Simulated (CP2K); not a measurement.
Band structure of Be5Pt (P1, 6 atoms in the cell).

```
CELL_PARAMETERS angstrom
      4.21619     0.00000     0.00000
      2.10810     3.65133     0.00000
      2.10810     1.21711     3.44251
ATOMIC_POSITIONS crystal
  Be 0.25693 0.26616 0.24625
  Be 0.63690 0.61105 0.12134
  Be 0.60390 0.12570 0.62981
  Be 0.61243 0.62373 0.64228
  Be 0.12997 0.63446 0.61194
  Pt 0.00987 0.98889 0.99839
```

Method of the run: PBEsol, GPW, DZVP-MOLOPT-SR-GTH basis, GTH-PBE potentials (GTH_POTENTIALS) run with CP2K.

Settings: CUTOFF = 600 Ry; REL_CUTOFF = 50 Ry; SMEAR/METHOD = FERMI_DIRAC; ELECTRONIC_TEMPERATURE = 1578.21 K; KPOINTS/SCHEME = MONKHORST-PACK 5 5 5; XC_FUNCTIONAL = PBE:PBESOL; Be/BASIS_SET = DZVP-MOLOPT-SR-GTH; Be/POTENTIAL = GTH-PBE-q4; Pt/BASIS_SET = DZVP-MOLOPT-SR-GTH; Pt/POTENTIAL = GTH-PBE-q18; METHOD = GPW; EPS_DEFAULT = 1e-10; EXTRAPOLATION = USE_GUESS; NGRIDS = 5.

The starting cell comes from a database of computed structures (which also holds hypothetical and non-ambient phases and stackings), without a prior relaxation at this level. Its atoms were displaced at random from the sites of space group no. 216. Spin-orbit coupling is off. Spin polarisation is off. Values carry the incompleteness of an atom-centred basis. The potentials were made for another functional than the one used.

Levels in eV from the Fermi level, bands 16 to 21:
```
point     16     17     18     19    20    21
-----  -----  -----  -----  -----  ----  ----
Γ      -4.21  -0.46  -0.42  -0.16  2.65  3.38
X      -4.45  -4.27  -4.21  -2.00  0.21  6.53
W      -4.31  -4.21  -3.22  -0.65  0.42  3.87
K      -4.01  -3.76  -3.20  -1.72  0.86  4.64
L      -4.58  -3.12  -1.98  -1.70  2.55  2.80
U      -4.06  -3.75  -3.16  -1.72  0.92  4.53
```

No band crosses the Fermi level by more than 0.03 eV along this path.

Higher empty bands are left out: an atom-centred basis made for the valence describes them poorly.
